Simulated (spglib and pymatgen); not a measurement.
## Sr$_{3}$HoRhO$_{6}$ structure problem

This cell was written in a non-standard basis with a shifted origin.

```
Sr3HoRhO6
1.0
    9.87313    -5.70025     3.80155
    4.93656    -8.55038     0.00000
    0.00000     5.70025    -3.80155
Ho O Rh Sr
2 12 2 6
Cartesian
  1.85896   1.97283  -1.84185
  6.79553  -0.87730   0.05892
 12.72310 -10.76470   1.61440
  5.80451  -7.91457  -0.28637
 12.39448  -7.90092   1.61440
  8.44893  -6.76728  -0.28637
 10.07868  -9.61741   1.61440
  7.78654  -5.24053   2.30499
  6.13314  -5.05080  -0.28637
  5.14212  -0.68757  -1.49656
 10.74108  -2.39040   0.40422
 11.06970  -5.25418   0.40422
  7.45791  -2.40405  -1.49656
  3.51236  -3.53769   0.40422
 11.73209  -9.42767   2.91009
  6.79552  -6.57755   1.00931
  3.15432  -0.87730   0.05892
  3.67966  -0.57405  -3.74263
  8.61618  -4.03076   0.05892
  4.97492  -3.42417  -1.84185
  5.50027   1.97283  -1.84185
  9.91153  -6.88089   1.95970
```

Q: Reduce this cell to its standard setting and name the space group.

A: Trigonal, point group -3m, Pearson symbol hR22; the primitive cell holds 22 atoms. Sites, in one of the equivalent choices of origin:

Space group R-3c, hexagonal axes (No. 167); a = 9.8731 Å, b = 9.8731 Å, c = 11.4047 Å, α = 90.00°, β = 90.00°, γ = 120.00°

| atom | site | symmetry | x | y | z |
|---|---|---|---|---|---|
| Sr | 18e | .2 | 0.3688 | 0.3688 | 0.2500 |
| Ho | 6a | 32 | 0.0000 | 0.0000 | 0.2500 |
| Rh | 6b | -3. | 0.0000 | 0.0000 | 0.0000 |
| O | 36f | 1 | 0.1786 | 0.1564 | 0.1136 |

The structure is the DFT-relaxed one (GGA, GGA+U or r2SCAN) of Materials Project entry mp-18652. (spglib and pymatgen; tolerance 0.01 Å.)
